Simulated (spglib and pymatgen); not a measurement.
MnCoSn$_{4}$ in I422

Space group I422 (No. 97); a = b = 6.559 Å, c = 5.421 Å, α = β = γ = 90.00°

```csv
atom,site,symmetry,x,y,z
Mn,2b,422,0.0000,0.0000,0.5000
Co,2a,422,0.0000,0.0000,0.0000
Sn,8j,..2,0.3360,0.1640,0.2500
```

The cell is strained by -2 % along [010]; perpendicular directions and fractional coordinates are kept.

### Question
Which space group has the crystal after this change?

### Answer
Orthorhombic, point group 222 (order 4, from 8), Pearson symbol oI12. Sites in one of the equivalent settings:

Space group I222 (No. 23); a = 5.421 Å, b = 6.428 Å, c = 6.559 Å, α = β = γ = 90.00°

```json
[
 {"atom": "Mn", "site": "2b", "symmetry": "222", "x": "0.5000", "y": "0.0000", "z": "0.0000"},
 {"atom": "Co", "site": "2a", "symmetry": "222", "x": "0.0000", "y": "0.0000", "z": "0.0000"},
 {"atom": "Sn", "site": "8k", "symmetry": "1", "x": "0.2500", "y": "0.3360", "z": "0.1640"}
]
```

Coordinates from mp-1221689 of the Materials Project (computed, not measured). Worked out with spglib and pymatgen to 0.01 Å.
